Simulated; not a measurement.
# How does a perpendicular field change the gap of a stack? 1T-TiO2 bilayer, AA; H-type MoTe2 bilayer, AA'; and others

A field along the normal shifts the electron levels of the layers of a stack against each other, which can narrow the gap. How much does it do so in these stacks?

How it was computed: unnamed code, plane waves with PAW datasets (the program's set soft_2), functional as listed. Cell and atoms are relaxed without field and then held; the field is the one outside the slab, along the direction from the lower to the upper layer, with a dipole correction. It raises electron energies on the upper side; 18 Å of vacuum. The vacuum step is the upper level less the lower, without field. Each gap is the smaller of those found on the symmetry path and on the k-mesh.

The runs side by side:

```tsv
stack	functional	outer atoms apart (Å)	vacuum step (eV)	gap, no field (eV)	largest field (V/Å)	gap there (eV)	mean slope (eV per V/Å)
1T-TiO2 bilayer, AA	LDA	6.4	0.00	2.70	0.35	2.27	−1.25
arsenene 3 layers, AA'	PBE-D3(BJ)	11.9	0.00	0.99	0.4	0.57	−1.07
H-type WS2 bilayer, AA'	PBE-D3(BJ)	9.2	0.00	1.35	0.4	1.25	−0.25
In2Se2 bilayer, AA'	PBE-D3(BJ)	13.8	0.00	1.08	0.4	0.98	−0.25
1T-GeS2 bilayer, AA	PBEsol-D3(BJ)	8.3	0.00	0.58	0.25	0.53	−0.19
H-type WS2 bilayer, 3R (AB)	PBE-D3(BJ)	9.2	−0.08	1.36	0.4	1.30	−0.16
H-type MoTe2 bilayer, AA'	PBEsol-D3(BJ)	10.3	0.00	0.64	0.35	0.63	−0.03
```

What this shows: The mean slope runs from −1.25 (1T-TiO2 bilayer, AA) to −0.03 eV per V/Å (H-type MoTe2 bilayer, AA'). The gap changes by under 0.02 eV in 1 of 7. Unscreened, electron energies at the outer atoms would part by the field times their distance, 6.4 eV per V/Å for 1T-TiO2 bilayer, AA; its mean slope is 20 % of that, as the stack screens the field and band edges need not sit on the outer layers.

What the numbers leave out: The change need not be linear, and the largest fields differ between rows. Functionals are mixed. Spin-orbit coupling is left out; slopes are formed before rounding. Magnetic stacks, RPBE runs, gaps under 0.3 eV, affinities under 2.5 eV (where a strong field can spill charge into the vacuum) and elements from Hg on are not in this series. The table is a selection: not every member that was run is listed.

Measured cost of this study's runs, whether or not they are used above (cutoff 420 eV), on shared hosts:

| run | level | formula | atoms | k-mesh | hardware | runs | wall time |
| --- | --- | --- | --- | --- | --- | --- | --- |
| cell relaxation | LDA | TiO2 | 6 | 12×12×1 | 2 threads of Arm Neoverse V1 | 1 | 99 s |
| SCF, bands and DOS | LDA | TiO2 | 6 | 18×18×1 | 2 threads of Arm Neoverse V1 | 2 | 48 to 54 s each |
| SCF and bands | LDA | TiO2 | 6 | 18×18×1 | 2 threads of Arm Neoverse V1 | 4 | 30 to 32 s each |
| cell relaxation | PBE-D3(BJ) | As; InSe | 6 to 8 | 12×12×1 | 4 threads of Intel Xeon Platinum 8488C (Sapphire Rapids) | 2 | 80 to 97 s each |
| SCF, bands and DOS | PBE-D3(BJ) | As; InSe | 6 to 8 | 12×12×1 to 18×18×1 | 4 threads of Intel Xeon Platinum 8488C (Sapphire Rapids) | 2 | 24 to 25 s each |
| SCF and bands | PBE-D3(BJ) | As; InSe | 6 to 8 | 12×12×1 to 18×18×1 | 4 threads of Intel Xeon Platinum 8488C (Sapphire Rapids) | 20 | 24 to 32 s each |
| cell relaxation | PBE-D3(BJ) | WS2 | 6 | 12×12×1 | 2 threads of Intel Xeon at 2.50GHz (Skylake/Cascade Lake) | 2 | 3.6 to 4.2 min each |
| SCF, bands and DOS | PBE-D3(BJ) | WS2 | 6 | 18×18×1 | 2 threads of Intel Xeon at 2.50GHz (Skylake/Cascade Lake) | 2 | 47 to 49 s each |
| SCF and bands | PBE-D3(BJ) | WS2 | 6 | 18×18×1 | 2 threads of Intel Xeon at 2.50GHz (Skylake/Cascade Lake) | 20 | 48 to 56 s each |
| cell relaxation | PBEsol-D3(BJ) | GeS2; Te2Mo | 6 | 12×12×1 | 4 threads of Arm Neoverse V2 | 2 | 46 to 61 s each |
| SCF, bands and DOS | PBEsol-D3(BJ) | GeS2; Te2Mo | 6 | 18×18×1 | 4 threads of Arm Neoverse V2 | 4 | 23 to 43 s each |
| SCF and bands | PBEsol-D3(BJ) | GeS2; Te2Mo | 6 | 18×18×1 | 4 threads of Arm Neoverse V2 | 8 | 15 to 35 s each |
| relaxation of atoms | PBEsol-D3(BJ) | GeS2 | 6 | 12×12×1 | 4 threads of Arm Neoverse V2 | 2 | 14 to 15 s each |
| SCF and bands | PBE, spin-orbit | GeS2 | 6 | 12×12×1 | 4 threads of Arm Neoverse V2 | 2 | 63 to 83 s each |

[Logs are printed without paths, hosts, clocks, repeated set-up lines and the standing remarks that a program may print on its own settings, such as how far it seeks lower states.]
